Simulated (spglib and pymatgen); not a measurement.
Space group C2/m (No. 12); a = 18.514 Å, b = 3.506 Å, c = 9.436 Å, α = γ = 90.00°, β = 103.23°

| atom | site | symmetry | x | y | z |
|---|---|---|---|---|---|
| Nb | 2a | 2/m | 0.0000 | 0.0000 | 0.0000 |
| Nb | 4i | m | 0.3589 | 0.0000 | 0.0034 |
| Nb | 4i | m | 0.2891 | 0.0000 | 0.6322 |
| Pb | 2d | 2/m | 0.0000 | 0.5000 | 0.5000 |
| Se | 4i | m | 0.0699 | 0.5000 | 0.1986 |
| Se | 4i | m | 0.0847 | 0.0000 | 0.8074 |
| Se | 4i | m | 0.1500 | 0.0000 | 0.5086 |
| Se | 4i | m | 0.2394 | 0.0000 | 0.1607 |

### Question
Generate every atomic position in the conventional cell.

### Answer
28 atoms, in fractional coordinates:

```tsv
atom	x	y	z
Nb	0.0000	0.0000	0.0000
Nb	0.5000	0.5000	0.0000
Nb	0.1411	0.5000	0.9966
Nb	0.3589	0.0000	0.0034
Nb	0.6411	0.0000	0.9966
Nb	0.8589	0.5000	0.0034
Nb	0.2109	0.5000	0.3678
Nb	0.2891	0.0000	0.6322
Nb	0.7109	0.0000	0.3678
Nb	0.7891	0.5000	0.6322
Pb	0.0000	0.5000	0.5000
Pb	0.5000	0.0000	0.5000
Se	0.0699	0.5000	0.1986
Se	0.4301	0.0000	0.8014
Se	0.5699	0.0000	0.1986
Se	0.9301	0.5000	0.8014
Se	0.0847	0.0000	0.8074
Se	0.4153	0.5000	0.1926
Se	0.5847	0.5000	0.8074
Se	0.9153	0.0000	0.1926
Se	0.1500	0.0000	0.5086
Se	0.3500	0.5000	0.4914
Se	0.6500	0.5000	0.5086
Se	0.8500	0.0000	0.4914
Se	0.2394	0.0000	0.1607
Se	0.2606	0.5000	0.8393
Se	0.7394	0.5000	0.1607
Se	0.7606	0.0000	0.8393
```

Coordinates from mp-1104699 of the Materials Project (computed, not measured). Worked out with spglib and pymatgen to 0.01 Å.
